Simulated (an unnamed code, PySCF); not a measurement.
Process, species as SMILES: C[Si](F)(F)F + 3 [SiH4] (SiH4) → C[SiH3] [methylsilane] + 3 F[SiH3]
Each molecule is optimised on its own at B3LYP-D3(BJ)/def2-TZVP (unnamed code).

Quantity: bond separation energy (electronic energy difference), in kJ/mol. Correlated levels leave the core frozen unless marked. No spin-orbit coupling. Non-relativistic unless marked X2C. CBS(X,Y): correlation extrapolated as X^-3; Hartree-Fock from the larger set. [CCSD(T)-MP2]/basis is that difference in the basis named.

| level | program | bond separation energy (kJ/mol) | minus last row |
|---|---|---|---|
| PBE-D3(BJ)/def2-TZVPD | unnamed code + dftd3 | 80.5 | 2.0 |
| BLYP-D4/def2-TZVPD | unnamed code + dftd4 | 76.8 | -1.7 |
| PBE0/6-31G* | unnamed code | 106.5 | 28.0 |
| PBE0-D4/def2-TZVP | unnamed code + dftd4 | 85.6 | 7.1 |
| PBE0/def2-TZVPD | unnamed code | 81.4 | 2.9 |
| B2PLYP-D4/def2-TZVPD | unnamed code + dftd4 | 76.6 | -1.9 |
| RPA@PBE/cc-pV(Q+d)Z | unnamed code | 73.4 | -5.1 |
| MP2/cc-pV(T+d)Z | unnamed code | 79.3 | 0.8 |
| RI-MP2/cc-pV(Q+d)Z | unnamed code | 74.1 | -4.4 |
| SCS-MP2/6-31G* | unnamed code | 95.2 | 16.7 |
| SCS-MP2/cc-pVTZ | unnamed code | 74.1 | -4.4 |
| CCSD(T)/cc-pVDZ | PySCF | 84.7 | 6.2 |
| CCSD(T)/cc-pV(T+d)Z | unnamed code | 85.4 | 6.9 |
| X2C-CCSD(T)/cc-pVTZ-DK | unnamed code | 85.0 | 6.5 |
| RI-MP2/CBS(cc-pV(T+d)Z,cc-pV(Q+d)Z)+[CCSD(T)-MP2]/cc-pV(T+d)Z | unnamed code | 78.5 | 0.0 |
